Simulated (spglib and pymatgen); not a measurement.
**TcF$_{6}$: a form to analyse**

Space group Pnma (No. 62); a = 9.1975 Å, b = 8.4903 Å, c = 4.8625 Å, α = β = γ = 90.00°

```
atom  site  symmetry       x       y       z
----  ----  --------  ------  ------  ------
Tc      4c       .m.  0.1293  0.2500  0.0803
F       4c       .m.  0.0112  0.2500  0.7751
F       4c       .m.  0.2476  0.2500  0.3858
F       8d         1  0.0175  0.0961  0.2329
F       8d         1  0.2413  0.0959  0.9298
```

Primitive lattice vectors (Å):
```
9.1975  0.0000  0.0000
0.0000  8.4903  0.0000
0.0000  0.0000  4.8625
```

Problem. Give the reciprocal lattice vectors (with 2π) and the volume of the Brillouin zone.

Solution. rows in 1/Å:
```
0.6831  0.0000  0.0000
0.0000  0.7400  0.0000
0.0000  0.0000  1.2922
```

Zone volume 0.6533 Å⁻³.

Problem. Reduce the Γ-centred 6×6×10 Monkhorst–Pack mesh by symmetry and time reversal: how many points are left?

Solution. 96 of 360.

Coordinates from mp-1208328 of the Materials Project (computed, not measured). Analysis: spglib and pymatgen, 0.01 Å.
